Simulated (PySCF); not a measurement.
Gas-phase reaction: H₃SiSiCl₃ + H = SiH₄ + SiCl₃

Computed with PySCF (xtb for GFN2) and rigid-rotor harmonic-oscillator thermochemistry at 1 bar. † marks an energy on the PBE0/def2-TZVP geometry and frequencies; other levels use their own. 6-31G* has spherical d functions here. Open shells (unrestricted): H (multiplicity 2), SiCl₃ (multiplicity 2); the rest are closed-shell singlets. GFN2 has no spin-polarisation term. H₃SiSiCl₃: computed as isolated molecules; such fragments, hydroxides, amides, oligomers or adducts are transient or little studied in the gas.

```json
[
 {"level": "GFN2-xTB", "ΔH°(298 K), kJ": "-143"},
 {"level": "HF/6-31G*", "ΔH°(298 K), kJ": "-56"},
 {"level": "M06-2X/def2-TZVP†", "ΔH°(298 K), kJ": "___"},
 {"level": "PBE/def2-TZVP†", "ΔH°(298 K), kJ": "___"},
 {"level": "PBE0/def2-QZVP†", "ΔH°(298 K), kJ": "-63"},
 {"level": "ωB97M-V/def2-TZVP†", "ΔH°(298 K), kJ": "-58"},
 {"level": "ωB97X-V/def2-TZVP†", "ΔH°(298 K), kJ": "___"}
]
```

Complete the blanks.


- M06-2X/def2-TZVP†, ΔH°(298 K), kJ: -68
- PBE/def2-TZVP†, ΔH°(298 K), kJ: -65
- ωB97X-V/def2-TZVP†, ΔH°(298 K), kJ: -53
